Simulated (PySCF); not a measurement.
Computed with B3LYP-D3(BJ)/def2-TZVP // BP86-D3(BJ)/def2-SVP (PySCF). All species are isolated molecules in the gas phase. B3LYP has the VWN-RPA correlation part, as in Gaussian. 

Reference species: [Sc(Br)2(H)] (neutral, multiplicity 1).

- coordination number: 3
- charge on the central atom (meta-Löwdin): 1.19 e
- HOMO: -8.09 eV

Changed species: [Sc(H)3] (3 of 3 Br replaced by H; the reference has 1 of 3 Br replaced by H).

Task: Predict the effect on the coordination number, charge on the central atom (meta-Löwdin) and HOMO.

Result: the coordination number is nearly the same; the charge on the central atom (meta-Löwdin) decreases by 0.08 e, to 1.11 e; the HOMO rises by 0.75 eV, to -7.34 eV.
